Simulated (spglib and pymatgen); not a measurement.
Space group I4/mcm (No. 140); a = 8.3988 Å, b = 8.3988 Å, c = 14.4174 Å, α = 90.00°, β = 90.00°, γ = 90.00°

```json
[
 {"atom": "Tl", "site": "4a", "symmetry": "422", "x": "0.0000", "y": "0.0000", "z": "0.2500"},
 {"atom": "Tl", "site": "8h", "symmetry": "m.2m", "x": "0.1597", "y": "0.3403", "z": "0.0000"},
 {"atom": "Co", "site": "4b", "symmetry": "-42m", "x": "0.0000", "y": "0.5000", "z": "0.2500"},
 {"atom": "Cl", "site": "4c", "symmetry": "4/m..", "x": "0.0000", "y": "0.0000", "z": "0.0000"},
 {"atom": "Cl", "site": "16l", "symmetry": "..m", "x": "0.3496", "y": "0.1504", "z": "0.1552"}
]
```

### Question
Do the factor-group analysis of the Γ-point phonons.

### Answer
Point group 4/mmm, 18 atoms in the primitive cell, 54 modes. Γ = 3A1g + 3A2g + 2B1g + 4B2g + 6Eg + 2A1u + 6A2u + 3B1u + B2u + 9Eu. Acoustic: A2u + Eu. IR active: 5A2u + 8Eu. Raman active: 3A1g + 2B1g + 4B2g + 6Eg. Silent: 3A2g + 2A1u + 3B1u + B2u. (Labels as in phonopy's character tables, standard setting.)

### Question
State what symmetry allows for the dielectric, piezoelectric and elastic tensors.

### Answer
- Point group: 4/mmm
- Centre of inversion: yes
- Chiral (Sohncke) group: no
- Spontaneous polarisation: forbidden
- Dielectric tensor: 2 independent; non-zero ε11, ε22, ε33
- Piezoelectric tensor: all zero
- Elastic tensor: 6 independent; non-zero C11, C12, C13, C22, C23, C33, C44, C55, C66

(Cartesian frame: a along x, b in the xy plane; Voigt indices.)

Coordinates from mp-27333 of the Materials Project (computed, not measured). By spglib and pymatgen, symprec 0.01 Å.
